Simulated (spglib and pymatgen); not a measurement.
```cif
data_Pt4Si4Sm2
_chemical_formula_sum 'Sm2 Si4 Pt4'
_space_group_name_H-M_alt 'I4/mmm'
_space_group_IT_number 139
_space_group_name_Hall '-I 4 2'
_cell_length_a 4.23063
_cell_length_b 4.23063
_cell_length_c 9.92735
_cell_angle_alpha 90.000
_cell_angle_beta 90.000
_cell_angle_gamma 90.000
loop_
_atom_site_label
_atom_site_type_symbol
_atom_site_symmetry_multiplicity
_atom_site_Wyckoff_symbol
_atom_site_fract_x
_atom_site_fract_y
_atom_site_fract_z
_atom_site_occupancy
Sm1 Sm 2 a 0.00000 0.00000 0.00000 1
Si1 Si 4 e 0.00000 0.00000 0.38057 1
Pt1 Pt 4 d 0.00000 0.50000 0.25000 1
```

Problem. Compute the powder pattern for Co Kα radiation (λ = 1.79026 Å).

Solution. Simulated powder pattern, Co Kα, λ = 1.79026 Å (kinematic, ideal powder, no thermal factors, no anomalous dispersion; the 30 strongest lines at most, above 1 %, up to 2θ = 90°):

```json
[
 {"2θ (°)": "20.78", "d (Å)": "4.964", "I/Imax (%)": "24", "hkl": "(002)"},
 {"2θ (°)": "26.59", "d (Å)": "3.892", "I/Imax (%)": "11", "hkl": "(101)"},
 {"2θ (°)": "34.82", "d (Å)": "2.992", "I/Imax (%)": "8.5", "hkl": "(110)"},
 {"2θ (°)": "40.17", "d (Å)": "2.606", "I/Imax (%)": "12", "hkl": "(103)"},
 {"2θ (°)": "40.90", "d (Å)": "2.562", "I/Imax (%)": "100", "hkl": "(112)"},
 {"2θ (°)": "42.28", "d (Å)": "2.482", "I/Imax (%)": "18", "hkl": "(004)"},
 {"2θ (°)": "50.07", "d (Å)": "2.115", "I/Imax (%)": "34", "hkl": "(200)"},
 {"2θ (°)": "54.77", "d (Å)": "1.946", "I/Imax (%)": "8.5", "hkl": "(202)"},
 {"2θ (°)": "55.89", "d (Å)": "1.910", "I/Imax (%)": "12", "hkl": "(114)"},
 {"2θ (°)": "57.58", "d (Å)": "1.859", "I/Imax (%)": "3.0", "hkl": "(211)"},
 {"2θ (°)": "59.74", "d (Å)": "1.797", "I/Imax (%)": "4.3", "hkl": "(105)"},
 {"2θ (°)": "65.50", "d (Å)": "1.655", "I/Imax (%)": "1.5", "hkl": "(006)"},
 {"2θ (°)": "66.05", "d (Å)": "1.642", "I/Imax (%)": "5.8", "hkl": "(213)"},
 {"2θ (°)": "67.56", "d (Å)": "1.610", "I/Imax (%)": "19", "hkl": "(204)"},
 {"2θ (°)": "73.52", "d (Å)": "1.496", "I/Imax (%)": "11", "hkl": "(220)"},
 {"2θ (°)": "76.38", "d (Å)": "1.448", "I/Imax (%)": "16", "hkl": "(116)"},
 {"2θ (°)": "77.37", "d (Å)": "1.432", "I/Imax (%)": "3.4", "hkl": "(222)"},
 {"2θ (°)": "81.62", "d (Å)": "1.370", "I/Imax (%)": "3.7", "hkl": "(215)"},
 {"2θ (°)": "83.99", "d (Å)": "1.338", "I/Imax (%)": "1.8", "hkl": "(310)"},
 {"2θ (°)": "86.76", "d (Å)": "1.303", "I/Imax (%)": "3.0", "hkl": "(206)"},
 {"2θ (°)": "87.26", "d (Å)": "1.297", "I/Imax (%)": "1.4", "hkl": "(303)"},
 {"2θ (°)": "87.73", "d (Å)": "1.292", "I/Imax (%)": "26", "hkl": "(312)"},
 {"2θ (°)": "88.65", "d (Å)": "1.281", "I/Imax (%)": "10", "hkl": "(224)"}
]
```

The structure is the DFT-relaxed one (GGA, GGA+U or r2SCAN) of Materials Project entry mp-4896. Analysis: spglib and pymatgen, 0.01 Å.
